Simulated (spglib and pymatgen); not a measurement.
## La8(BiSb)3: one structure

An unreduced description of a crystal follows.

```xyz
14
Lattice="-6.9288 -4.8990 0.0000 20.7665 0.0000 -6.9344 0.0198 4.8990 6.9344" Properties=species:S:1:pos:R:3 pbc="T T T"
Bi    14.7299    -1.5547    -5.3262
Bi    -1.7121    -2.8172     0.7604
Bi    10.4054    -2.8172    -4.4783
La    19.9433     2.7768    -2.5827
La    16.4652     2.7768    -1.1352
La     8.5743     1.4180    -0.1861
La     7.0478    -3.4810    -3.5318
La    -3.3072    -1.0697     3.4051
La    19.9359     0.3433    -6.1054
La     2.6150     0.3433     2.3874
La     5.0916    -1.0697    -0.1886
Sb    11.2754     0.8429    -1.8590
Sb     1.7719     4.5505     5.9556
Sb     6.9611     4.5505     4.1952
```

Problem. What is the symmetry of this crystal? Give space group, standard cell and sites.

Solution. Monoclinic, point group 2, Pearson symbol mS28; the primitive cell holds 14 atoms. Sites, in one of the equivalent choices of origin:

Space group C2 (No. 5); a = 13.8576 Å, b = 9.7980 Å, c = 9.7888 Å, α = γ = 90.00°, β = 134.89°

| atom | site | symmetry | x | y | z |
|---|---|---|---|---|---|
| La | 4c | 1 | 0.1739 | 0.1773 | 0.7409 |
| La | 4c | 1 | 0.1803 | 0.3215 | 0.1124 |
| La | 4c | 1 | 0.0735 | 0.5699 | 0.3956 |
| La | 4c | 1 | 0.0747 | 0.9312 | 0.2588 |
| Sb | 2b | 2 | 0.5000 | 0.3725 | 0.5000 |
| Sb | 4c | 1 | 0.1240 | 0.2509 | 0.3731 |
| Bi | 4c | 1 | 0.2489 | 0.9990 | 0.1223 |
| Bi | 2a | 2 | 0.0000 | 0.6278 | 0.0000 |

Structure: Materials Project mp-1223101, relaxed with DFT. Worked out with spglib and pymatgen to 0.01 Å.
